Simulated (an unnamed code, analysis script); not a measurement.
# FeGe: which texture of moments is lowest

Do the moments of FeGe prefer to cant? Several patterns are started on spinors.

Main program and level: unnamed code; PBE, PAW set soft_1.

The database entry behind the starting cell differs from later determinations by our own check (about 0.2 % short), so it need not match the best structure at ambient conditions.

### 1. Set-up

The structure is cubic, space group P2_13 (No. 198). The conventional cell has a = 4.689 Å, b = 4.689 Å, c = 4.689 Å, α = 90.00°, β = 90.00°, γ = 90.00°. Fe has 7 Ge at 2.38 to 2.64 Å nearest. Ge has 7 Fe at 2.38 to 2.64 Å nearest. Farther neighbours are not listed.

The cell of this run holds 8 atoms, 4 of them with a starting moment; values «a cell» refer to the cell of the run in question.

### 2. Two spin channels first

The work starts on two spin channels, which tell the size of the moments.

File input.yaml:

```yaml
crystal:
  lattice:
    - [4.689, 0.0, 0.0]
    - [0.0, 4.689, 0.0]
    - [0.0, 0.0, 4.689]
  atoms:
    - { symbol: Fe, position: [0.135, 0.135, 0.135], spin: 2.8 }
    - { symbol: Fe, position: [0.365, 0.865, 0.635], spin: 2.8 }
    - { symbol: Fe, position: [0.635, 0.365, 0.865], spin: 2.8 }
    - { symbol: Fe, position: [0.865, 0.635, 0.365], spin: 2.8 }
    - { symbol: Ge, position: [0.842, 0.842, 0.842] }
    - { symbol: Ge, position: [0.658, 0.158, 0.342] }
    - { symbol: Ge, position: [0.342, 0.658, 0.158] }
    - { symbol: Ge, position: [0.158, 0.342, 0.658] }
magnetization:
  spin_polarized: true
kpoints:
  mp_grid: { grid: [6, 6, 6] }
hamiltonian:
  xc: pbe
  pseudopotentials: { kind: paw, paw: { folder: soft_1 } }
scf:
  occupations: { method: fermi_dirac, width: 0.05 }
  max_iter: 120
  convergence: { dr2_threshold: 1.0e-08 }
  lower_state_search: "off"
output:
  write_density: true
  write_potential: true
  elf: true
  volumetric_format: npy
```

On the command line:

```bash
dft run input.yaml --threads 2 --pin off --max-ram 5632MiB --backend cpu --events-out ev --progress --plain --runs-dir out
```

Numbers of over 12 decimals in the logs are rounded to 6 here.

The program printed:

```text
Engine: dft, aarch64-unknown-linux-gnu
Pseudopotentials: kind: paw
Pseudopotential: Fe, paw, valence charge 16, recommended cutoff 420 eV (normal), soft_1/Fe.paw
Pseudopotential: Ge, paw, valence charge 14, recommended cutoff 420 eV (normal), soft_1/Ge.paw
Functional definition: PBE
  parameter kappa = 0.804
  parameter beta = 0.066725
  exchange = pbe_x(kappa = kappa, mu = beta*pi^2/3)
  correlation = pbe_c(beta = beta)
Crystal: 8 atoms, lattice volume = 103.096 Å³
Basis set: ecut = 420 eV, 2007 PW (Γ)
Bands: 79, of which v1, the nominal top of the filled ones, is band 60 counted from 1 (59 counted from 0)
Symmetry: 12 space group operations
Space group: P213 (ITA 198), of the structure as read, at distance tolerance 4.7e-5 Å
Magnetic group: BNS 198.9 (UNI 1511), of the structure as read, at distance tolerance 4.7e-5 Å
k-points: 24 of 216 (time reversal used)
Non-local potential: Fe, projectors of the file, l = 0: 3, l = 1: 2, l = 2: 3, l = 3: 1
Non-local potential: Ge, projectors of the file, l = 0: 2, l = 1: 2, l = 2: 3, l = 3: 1
PAW form: soft (Blöchl's): semilocal exchange-correlation on the pseudo side does not see the compensation charge
PAW one-centre angular grid: Fe, 590 points (default); XC on 64 Gauss nodes
PAW one-centre angular grid: Ge, 590 points (default); XC on 64 Gauss nodes
Initial density: superposition of atomic densities (chi_scale 0.1, normalization cell)
Starting moments: Σ|m| = 11.2 μB on 4 of 8 sites
Initial wavefunctions: pseudopotential atomic-orbital guess
Functional: x = pbe(κ = 0.804, μ = 0.219515), c = pbe(β = 0.066725)
SCF iter   1: F=—  HF=-35102.862880 eV  |F-HF|=—  |Δ(HF+E_count)|=         —  Δρ=1.00e-1 (↑4.85e-2 ↓1.00e-1)  dr2=8.27e0  dr2_m=4.58e0  M=6.183 μB ∫|m|=7.573 μB  β_m=0.30  ethr=3.10e-3  ⟨swp⟩=5.8  Hψ=12644  notcnv=0  defer=12
preconditioner: auto → Kerker (q_TF=auto, 2.798 Å⁻¹)  [metal: Δε(μ)=0.045 eV  Ē_g=17.274 eV  σ=0.050 eV  W_gap=0.22  n_scr=32 (ndim 8)  ℏωp=34.3 eV  f_vac=0.000  D(μ)=6.99/eV (n_scr^D=80)]
spin=Collinear: Kerker preconditioning applied to the charge; magnetization (m = ρ↑ − ρ↓) channel mixes plain (no charge-response kernel on spin).
SCF iter   2: F=—  HF=-35102.405142 eV  |F-HF|=—  |Δ(HF+E_count)|=   4.58e-1  Δρ=6.10e-2 (↑6.10e-2 ↓4.52e-2)  dr2=1.46e0  dr2_m=2.36e0  M=6.205 μB ∫|m|=7.634 μB  β_m=0.30  ethr=3.10e-3  ⟨swp⟩=2.2  Hψ=5474  notcnv=0  defer=405
SCF iter   3: F=—  HF=-35102.452251 eV  |F-HF|=—  |Δ(HF+E_count)|=   4.71e-2  Δρ=4.24e-2 (↑4.24e-2 ↓4.13e-2)  dr2=1.04e0  dr2_m=1.49e0  M=5.951 μB ∫|m|=7.417 μB  β_m=0.30  ethr=1.22e-3  ⟨swp⟩=2.1  Hψ=4319  notcnv=0  defer=401
SCF iter   4: F=—  HF=-35102.321724 eV  |F-HF|=—  |Δ(HF+E_count)|=   1.31e-1  Δρ=3.00e-2 (↑3.00e-2 ↓2.40e-2)  dr2=8.25e-2  dr2_m=6.78e-1  M=6.002 μB ∫|m|=7.467 μB  β_m=0.30  ethr=8.70e-4  ⟨swp⟩=2.5  Hψ=5117  notcnv=0  defer=401
SCF iter   5: F=—  HF=-35102.390088 eV  |F-HF|=—  |Δ(HF+E_count)|=   6.84e-2  Δρ=2.42e-2 (↑2.42e-2 ↓2.29e-2)  dr2=1.24e-2  dr2_m=5.19e-1  M=5.763 μB ∫|m|=7.251 μB  β_m=0.30  ethr=6.87e-5  ⟨swp⟩=1.6  Hψ=4606  notcnv=0  defer=397
SCF iter   6: F=—  HF=-35102.444020 eV  |F-HF|=—  |Δ(HF+E_count)|=   5.39e-2  Δρ=2.05e-2 (↑2.05e-2 ↓1.99e-2)  dr2=3.53e-3  dr2_m=3.86e-1  M=5.578 μB ∫|m|=7.076 μB  β_m=0.30  ethr=1.03e-5  ⟨swp⟩=2.0  Hψ=6385  notcnv=0  defer=397
SCF iter   7: F=—  HF=-35102.485319 eV  |F-HF|=—  |Δ(HF+E_count)|=   4.13e-2  Δρ=1.92e-2 (↑1.76e-2 ↓1.92e-2)  dr2=4.69e-3  dr2_m=3.20e-1  M=5.368 μB ∫|m|=6.874 μB  β_m=0.30  ethr=2.94e-6  ⟨swp⟩=2.0  Hψ=5644  notcnv=0  defer=397
SCF iter   8: F=—  HF=-35102.517196 eV  |F-HF|=—  |Δ(HF+E_count)|=   3.19e-2  Δρ=1.71e-2 (↑1.57e-2 ↓1.71e-2)  dr2=4.34e-3  dr2_m=2.53e-1  M=5.207 μB ∫|m|=6.707 μB  β_m=0.30  ethr=2.94e-6  ⟨swp⟩=2.5  Hψ=6013  notcnv=0  defer=397
SCF iter   9: F=—  HF=-35102.541006 eV  |F-HF|=—  |Δ(HF+E_count)|=   2.38e-2  Δρ=1.49e-2 (↑1.39e-2 ↓1.49e-2)  dr2=2.39e-3  dr2_m=1.96e-1  M=5.079 μB ∫|m|=6.561 μB  β_m=0.30  ethr=2.94e-6  ⟨swp⟩=2.5  Hψ=5384  notcnv=0  defer=397
SCF iter  10: F=—  HF=-35102.558722 eV  |F-HF|=—  |Δ(HF+E_count)|=   1.77e-2  Δρ=1.27e-2 (↑1.25e-2 ↓1.27e-2)  dr2=3.53e-4  dr2_m=1.50e-1  M=4.973 μB ∫|m|=6.432 μB  β_m=0.30  ethr=1.99e-6  ⟨swp⟩=2.3  Hψ=5107  notcnv=0  defer=397
[...]
spin-set hold released at iteration 12 (site moments contracting): the magnetisation degrees of freedom join the quasi-Newton model from the next iteration; the mixer history was flushed
[...]
SCF iter  18: F=—  HF=-35102.622104 eV  |F-HF|=—  |Δ(HF+E_count)|=   9.61e-6  Δρ=2.10e-5 (↑2.10e-5 ↓2.08e-5)  dr2=1.64e-6  dr2_m=9.54e-8  M=4.242 μB ∫|m|=5.343 μB  β_m=0.80  ethr=1.04e-8  ⟨swp⟩=2.0  Hψ=5462  notcnv=0  defer=383
SCF iter  19: F=—  HF=-35102.622112 eV  |F-HF|=—  |Δ(HF+E_count)|=   8.23e-6  Δρ=1.47e-5 (↑1.47e-5 ↓1.07e-5)  dr2=6.29e-7  dr2_m=3.14e-8  M=4.242 μB ∫|m|=5.343 μB  β_m=0.79  ethr=1.37e-9  ⟨swp⟩=2.0  Hψ=5382  notcnv=0  defer=383
SCF iter  20: F=—  HF=-35102.622112 eV  |F-HF|=—  |Δ(HF+E_count)|=   1.69e-7  Δρ=4.96e-6 (↑4.96e-6 ↓4.82e-6)  dr2=1.14e-7  dr2_m=2.09e-9  M=4.242 μB ∫|m|=5.343 μB  β_m=0.82  ethr=5.25e-10  ⟨swp⟩=2.0  Hψ=4818  notcnv=0  defer=383
iter 21 met the thresholds in force, and the SCF goes on: an eigenvalue changes by 0.21 meV, over its tolerance of 0.16 meV (output.eigenvalues, Limitations)
SCF iter  21: F=-35102.622112 eV  HF=-35102.622112 eV  |F-HF|=5.09e-9  |Δ(HF+E_count)|=   1.67e-8  Δρ=2.80e-6 (↑8.86e-7 ↓2.80e-6)  dr2=9.12e-9  dr2_m=1.46e-9  M=4.242 μB ∫|m|=5.343 μB  β_m=0.91  ethr=8.33e-12  ⟨swp⟩=6.9  Hψ=13105  notcnv=0
iter 22 met the thresholds in force, and the SCF goes on: an eigenvalue changes by 0.20 meV, over its tolerance of 0.16 meV (output.eigenvalues, Limitations)
SCF iter  22: F=-35102.622112 eV  HF=-35102.622112 eV  |F-HF|=4.81e-9  |Δ(HF+E_count)|=  9.02e-10  Δρ=1.30e-6 (↑1.30e-6 ↓1.01e-6)  dr2=4.55e-9  dr2_m=5.24e-11  M=4.242 μB ∫|m|=5.343 μB  β_m=1.00  ethr=7.60e-12  ⟨swp⟩=1.0  Hψ=7919  notcnv=0
Mixer restart at iter 22: flushing history
SCF iter  23: F=-35102.622112 eV  HF=-35102.622112 eV  |F-HF|=1.98e-7  |Δ(HF+E_count)|=   2.57e-8  Δρ=7.22e-6 (↑7.22e-6 ↓6.97e-6)  dr2=1.94e-7  dr2_m=4.43e-11  M=4.242 μB ∫|m|=5.343 μB  β_m=1.00  ethr=3.79e-12  ⟨swp⟩=2.8  Hψ=6557  notcnv=0  κ⁻¹=1.0e0(r=1)
SCF iter  24: F=-35102.622112 eV  HF=-35102.622112 eV  |F-HF|=2.91e-11  |Δ(HF+E_count)|=   2.64e-8  Δρ=1.31e-7 (↑1.18e-7 ↓1.31e-7)  dr2=5.81e-11  dr2_m=3.55e-12  M=4.242 μB ∫|m|=5.343 μB  ethr=3.79e-12  ⟨swp⟩=1.0  Hψ=10449  notcnv=0
SCF 1 converged in 24 iterations: F = -35102.622112 eV  dr2 = 5.81e-11
  greatest PAW one-centre occupation: 1.001 electrons in one spin orbital (limit 2), on the Fe atom at site 3 (counted from 0), in its partial waves of l = 1
SCF converged after 24 iterations
an eigenvalue changed by more than its tolerance at an iteration that met the thresholds in force, so the SCF went on 2 times, its first undamped step at iteration 22: the last check found none over its tolerance
Magnetization: 4.2418 μB (62.1209 up, 57.8791 down)
Absolute magnetization: 5.3399 μB (∫|ρ↑−ρ↓|, with the PAW one-centre terms)
Spin contamination: 0.1213 ħ² per cell (⟨S²⟩ above its minimum at these occupations)
Per-site moments (μB) at R_I (Å): [(1.173114, 0.981595), (1.173114, 0.981595), (1.173114, 0.981595), (1.173114, 0.981595), (-0.054901, 0.981595), (-0.054901, 0.981595), (-0.054901, 0.981595), (-0.054901, 0.981595)]
Free energy (F): -35102.622112 eV
Harris-Foulkes:  -35102.622112 eV  (|F-HF|=2.91e-11)
Internal energy: -35102.562944 eV  (E = F + TS)
E sigma→0 (E₀):  -35102.592528 eV
Entropy (-TS):   -0.059168 eV (-7.396 meV/atom)
Fermi energy:    16.700923 eV
--- Per-component energies (eV) ---
  E_band       = -1112.931875
  E_kinetic    = 1709.336332
  E_local      = -15703.101383  (includes V_loc(G=0)·N_el)
  E_nonlocal   = 2036.551906
  E_hartree    = 7079.833384
  E_xc         = -733.866972
  E_vxc        = -835.839236  (∫ρ·V_xc dr)
  E_paw        = -13587.983170  (= ΣΔE_a)
  E_vpaw       = -2479.542094  (= ΣTr[D̂ρ^β])
  E_aug_tail   = -0.004039  (compensation charges beyond the density's cutoff)
  E_ewald      = -15903.329002
  E_smearing   = -0.059168  (= −TS)
  E_closure    = 0.000000  (closes the sum)
  Σ components = -35102.622112   (vs F -35102.622112, Δ=0.00e0)
--- Band table (eV; the first three rows and the last of 48) ---
  k-point 0 ↑: bands = [... 56 lower, 15.8312, 15.8397, 15.8397, 15.8397, 16.3879, 16.3879, 16.3879, 18.4529, ... 15 higher]
  k-point 1 ↑: bands = [... 56 lower, 15.6822, 15.7869, 15.8466, 16.0108, 16.2430, 16.3280, 16.8903, 17.8783, ... 15 higher]
  k-point 2 ↑: bands = [... 56 lower, 15.6146, 15.6970, 15.9087, 15.9244, 16.1791, 16.2185, 17.4867, 17.5700, ... 15 higher]
  k-point 23 ↓: bands = [... 56 lower, 16.5453, 16.5453, 16.5453, 16.5453, 17.5224, 17.5224, 17.5224, 17.5224, ... 15 higher]
```

Run time: 60 s. Hardware: 2 threads of Arm Neoverse V2, shared host; peak memory 0.54 GiB; 1.9 min of CPU time.

The column dr2 measures how far the density is from self-consistency, as an energy; F and HF (Harris–Foulkes) agree once it is small.

Spin moment in the atom's sphere by atom:

```csv
atom,spin moment in the atom's sphere (μB)
Fe1,1.17
Fe2,1.17
Fe3,1.17
Fe4,1.17
Ge5,-0.05
Ge6,-0.05
Ge7,-0.05
Ge8,-0.05
```

Tables count atoms from 1; parts of the log count from 0.

The run ends ferromagnetic, with a net moment of 4.24 μB a cell. Only this order was typed.

Spin density in the ac plane at fractional y = 0.135, with atoms of Fe and Ge within 0.2 Å of it.

Ten even steps from '0' (0.0 e/Å³) to '9' (2.0 e/Å³), each cell a mean:
```
00000000000000
00000000000000
00000000000000
00000000000000
00000000000000
00000000000000
00000000000000
00000000000000
00000000000000
00000000000000
03410000000000
28940000000000
26830000000000
02200000000000
```
Columns run along a (4.7 Å), rows up along c (4.7 Å). Atoms in or near the plane, at fractional coordinates: Fe at (0.13, 0.13), Ge at (0.66, 0.34).

Valence density in the ac plane at fractional y = 0.135, with atoms of Fe and Ge within 0.2 Å of it. It is the smooth field of the valence electrons, not physical close to the nuclei.

Ten steps, logarithmic in the rise over the least value, from '0' (0 e/Å³) to '9' (28 e/Å³), each cell a mean:
```
11210000000000
00100000010000
00110000000000
01111000000000
01111000000000
00111000110000
00010001121000
00000012565200
00100013898310
13321013897311
47752112454211
69973101121112
68973000000001
36641000000001
```
Columns run along a (4.7 Å), rows up along c (4.7 Å). Atoms in or near the plane, at fractional coordinates: Fe at (0.13, 0.13), Ge at (0.66, 0.34).

ELF in the ac plane at fractional y = 0.135, with atoms of Fe and Ge within 0.2 Å of it. It is the smooth field of the valence electrons, not physical close to the nuclei.

Values, 14 rows by 14 columns, each cell a mean:
```
0.19 0.18 0.19 0.18 0.20 0.26 0.26 0.20 0.19 0.20 0.26 0.35 0.39 0.31
0.32 0.30 0.31 0.33 0.34 0.31 0.26 0.20 0.18 0.20 0.26 0.36 0.41 0.39
0.39 0.42 0.45 0.46 0.42 0.35 0.29 0.24 0.20 0.22 0.28 0.34 0.37 0.37
0.36 0.41 0.46 0.48 0.43 0.35 0.31 0.30 0.27 0.27 0.29 0.29 0.28 0.29
0.31 0.39 0.45 0.48 0.42 0.32 0.29 0.34 0.37 0.36 0.32 0.24 0.19 0.21
0.29 0.40 0.47 0.49 0.41 0.31 0.32 0.42 0.46 0.44 0.37 0.26 0.18 0.18
0.29 0.41 0.49 0.50 0.41 0.35 0.40 0.47 0.45 0.41 0.39 0.33 0.24 0.20
0.29 0.36 0.42 0.43 0.39 0.40 0.46 0.42 0.29 0.21 0.27 0.37 0.35 0.30
0.24 0.21 0.22 0.25 0.31 0.41 0.46 0.35 0.19 0.27 0.18 0.35 0.43 0.37
0.20 0.23 0.24 0.19 0.20 0.37 0.46 0.35 0.19 0.25 0.19 0.37 0.47 0.34
0.30 0.49 0.54 0.35 0.20 0.29 0.46 0.42 0.31 0.25 0.32 0.45 0.43 0.25
0.42 0.76 0.84 0.54 0.24 0.23 0.43 0.47 0.44 0.42 0.44 0.45 0.33 0.20
0.37 0.69 0.77 0.50 0.22 0.20 0.35 0.43 0.43 0.42 0.42 0.40 0.27 0.18
0.23 0.37 0.42 0.29 0.17 0.21 0.30 0.30 0.29 0.29 0.32 0.35 0.31 0.19
```
Columns run along a (4.7 Å), rows up along c (4.7 Å). Atoms in or near the plane, at fractional coordinates: Fe at (0.13, 0.13), Ge at (0.66, 0.34).

### 3. Mesh refined

Levels at the Fermi energy are partly filled, so moments and energy differences can hang on the k-mesh, and the state is solved again on a denser one.

input.yaml, the sections that differ from step 2:

```yaml
crystal:
  lattice:
    - [4.689, 0.0, 0.0]
    - [0.0, 4.689, 0.0]
    - [0.0, 0.0, 4.689]
  atoms:
    - { symbol: Fe, position: [0.135, 0.135, 0.135], spin: 1.17 }
    - { symbol: Fe, position: [0.365, 0.865, 0.635], spin: 1.17 }
    - { symbol: Fe, position: [0.635, 0.365, 0.865], spin: 1.17 }
    - { symbol: Fe, position: [0.865, 0.635, 0.365], spin: 1.17 }
    - { symbol: Ge, position: [0.842, 0.842, 0.842] }
    - { symbol: Ge, position: [0.658, 0.158, 0.342] }
    - { symbol: Ge, position: [0.342, 0.658, 0.158] }
    - { symbol: Ge, position: [0.158, 0.342, 0.658] }
kpoints:
  mp_grid: { grid: [8, 8, 8] }
basis:
  ecutwfc: 420.0
checkpoint:
  read: start
  write: ck
  compress: false
  write_wavefunctions: false
  write_every: 100000
# magnetization, hamiltonian, scf: as in step 2
# output: removed
```

On the command line:

```bash
dft run input.yaml --threads 4 --pin off --max-ram 11264MiB --backend cpu --events-out ev --progress --plain --runs-dir out
```

The program printed:

```text
[...]
Per-site moments (μB) at R_I (Å): [(1.184093, 0.981595), (1.184093, 0.981595), (1.184093, 0.981595), (1.184093, 0.981595), (-0.055151, 0.981595), (-0.055151, 0.981595), (-0.055151, 0.981595), (-0.055151, 0.981595)]
Free energy (F): -35102.624553 eV
[...]
Internal energy: -35102.566038 eV  (E = F + TS)
E sigma→0 (E₀):  -35102.595296 eV
Entropy (-TS):   -0.058515 eV (-7.314 meV/atom)
Fermi energy:    16.703423 eV
[...]
[key lines of the parts left out:]
SCF converged after 7 iterations
Magnetization: 4.2832 μB (62.1416 up, 57.8584 down)
```

Run time: 19 s. Hardware: 4 threads; peak memory 0.74 GiB; 76 s of CPU time.

Spin moment in the atom's sphere by atom:

```
atom  spin moment in the atom's sphere (μB)
 Fe1                                   1.18
 Fe2                                   1.18
 Fe3                                   1.18
 Fe4                                   1.18
 Ge5                                  -0.06
 Ge6                                  -0.06
 Ge7                                  -0.06
 Ge8                                  -0.06
```

The run ends ferromagnetic, with a net moment of 4.28 μB a cell, against 4.24 μB on the first mesh.

Signs and angles in the names of the patterns follow the order of the magnetic atoms in the input, which need not be their order in space.

In the spinor runs that follow the search for lower states is off.

### 4. Start: ferro

The parallel pattern comes first.

input.yaml, the sections that differ from step 3:

```yaml
crystal:
  lattice:
    - [4.689, 0.0, 0.0]
    - [0.0, 4.689, 0.0]
    - [0.0, 0.0, 4.689]
  atoms:
    - { symbol: Fe, position: [0.135, 0.135, 0.135], spin: 1.18, spin_axis: [0.0, 0.0, 1.0] }
    - { symbol: Fe, position: [0.365, 0.865, 0.635], spin: 1.18, spin_axis: [0.0, 0.0, 1.0] }
    - { symbol: Fe, position: [0.635, 0.365, 0.865], spin: 1.18, spin_axis: [0.0, 0.0, 1.0] }
    - { symbol: Fe, position: [0.865, 0.635, 0.365], spin: 1.18, spin_axis: [0.0, 0.0, 1.0] }
    - { symbol: Ge, position: [0.842, 0.842, 0.842] }
    - { symbol: Ge, position: [0.658, 0.158, 0.342] }
    - { symbol: Ge, position: [0.342, 0.658, 0.158] }
    - { symbol: Ge, position: [0.158, 0.342, 0.658] }
magnetization:
  noncollinear: true
# kpoints, hamiltonian, scf, basis: as in step 3
# checkpoint: removed
```

On the command line:

```bash
dft run input.yaml --threads 2 --pin off --max-ram 5632MiB --backend cpu --events-out ev --progress --plain --runs-dir out
```

The program printed:

```text
[...]
Crystal: 8 atoms, lattice volume = 103.096 Å³
Basis set: ecut = 420 eV, 2007 PW (Γ)
Bands: 144, of which v1, the nominal top of the filled ones, is band 120 counted from 1 (119 counted from 0)
Symmetry: 12 space group operations + 12 with time reversal
Moments: of one size on atoms that these operations exchange, one fixing the others by the rotation that the starting moments gave each, and all in one plane where the starting moments lie in one or along one axis (crystal.symmetry.detect: false holds none)
k-points: 45 of 512 (time reversal used)
[...]
Starting moments: Σ|m| = 4.72 μB on 4 of 8 sites
[...]
SCF iter   1: F=—  HF=-35104.540636 eV  |F-HF|=—  |Δ(HF+E_count)|=         —  Δρ=8.68e-2  dr2=1.13e1  dr2_m=7.73e-2  ethr=3.10e-3  |M|=3.84e0 ∫|m|=4.38e0 μB  |m|>n=0.0e0 m-floor=0.0e0 τ_xc=0.0e0  β_m=0.30  ⟨swp⟩=4.3  Hψ=19186  notcnv=0  defer=186
[...]
spin=Noncollinear: Kerker preconditioning applied to the charge; magnetization (m_x, m_y, m_z) channels mix plain (no charge-response kernel on spin).
SCF iter   2: F=—  HF=-35103.240180 eV  |F-HF|=—  |Δ(HF+E_count)|=    1.30e0  Δρ=4.59e-2  dr2=1.75e0  dr2_m=3.62e-2  ethr=3.10e-3  |M|=3.96e0 ∫|m|=4.62e0 μB  |m|>n=0.0e0 m-floor=0.0e0 τ_xc=0.0e0  β_m=1.00  ⟨swp⟩=2.9  Hψ=9790  notcnv=0  defer=514
[...]
SCF iter  16: F=-35102.624553 eV  HF=-35102.624553 eV  |F-HF|=2.91e-11  |Δ(HF+E_count)|=   2.14e-9  Δρ=3.83e-7  dr2=6.55e-11  dr2_m=3.46e-11  ethr=8.33e-12  |M|=4.28e0 ∫|m|=5.39e0 μB  |m|>n=0.0e0 m-floor=0.0e0 τ_xc=0.0e0  ⟨swp⟩=1.0  Hψ=14137  notcnv=0
SCF 1 converged in 16 iterations: F = -35102.624553 eV  dr2 = 6.55e-11
[...]
SCF converged after 16 iterations
Stability not checked: this state was not tested for a lower state beside it, because this non-collinear magnet's GGA is evaluated by the locally collinear projection, under which the energy is not smooth in the magnetisation (locally_collinear_gga; see scf.lower_state_search)
Magnetization: |M| = 4.2832 μB,  M = (+0.0000, +0.0000, +4.2832) μB
Absolute magnetization: 5.3880 μB (∫|m|, with the PAW one-centre terms)
Moment direction: held on its axis by an average over the rotations of spin about it
  site 0: m = (+0.0000, +0.0000, +1.1841) μB, |m| = 1.1841 μB  (R = 0.98 Å)
  site 1: m = (+0.0000, +0.0000, +1.1841) μB, |m| = 1.1841 μB  (R = 0.98 Å)
  site 2: m = (+0.0000, +0.0000, +1.1841) μB, |m| = 1.1841 μB  (R = 0.98 Å)
  site 3: m = (+0.0000, +0.0000, +1.1841) μB, |m| = 1.1841 μB  (R = 0.98 Å)
  site 4: m = (+0.0000, +0.0000, -0.0552) μB, |m| = 0.0552 μB  (R = 0.98 Å)
  site 5: m = (+0.0000, +0.0000, -0.0552) μB, |m| = 0.0552 μB  (R = 0.98 Å)
  site 6: m = (+0.0000, +0.0000, -0.0552) μB, |m| = 0.0552 μB  (R = 0.98 Å)
  site 7: m = (+0.0000, +0.0000, -0.0552) μB, |m| = 0.0552 μB  (R = 0.98 Å)
Free energy (F): -35102.624553 eV
[...]
Internal energy: -35102.566038 eV  (E = F + TS)
E sigma→0 (E₀):  -35102.595296 eV
Entropy (-TS):   -0.058515 eV (-7.314 meV/atom)
Fermi energy:    16.703417 eV
[...]
```

The job ended after 2.2 min (2 threads; peak memory 1.3 GiB).

It ends ferromagnetic; the largest site carries 1.18 μB.

Spin moment in the atom's sphere by atom:

| atom | x (μB) | y (μB) | z (μB) | size |
| --- | --- | --- | --- | --- |
| Fe1 | 0.00 | 0.00 | 1.18 | 1.18 |
| Fe2 | 0.00 | 0.00 | 1.18 | 1.18 |
| Fe3 | 0.00 | 0.00 | 1.18 | 1.18 |
| Fe4 | 0.00 | 0.00 | 1.18 | 1.18 |
| Ge5 | 0.00 | 0.00 | -0.06 | 0.06 |
| Ge6 | 0.00 | 0.00 | -0.06 | 0.06 |
| Ge7 | 0.00 | 0.00 | -0.06 | 0.06 |
| Ge8 | 0.00 | 0.00 | -0.06 | 0.06 |

(Part 1 of 2 ends here.)

[Logs and program files are shortened in this print: banners, set-up blocks, solver, clock and traceback lines can be left out without a mark of their own.]

[Logs are printed without paths, hosts, clocks, repeated set-up lines and the standing remarks that a program may print on its own settings, such as how far it seeks lower states.]

[Hosts, paths, dates, database ids (printed as entryN), source tags and the programs' standing remarks are cut or masked in the printed files.]
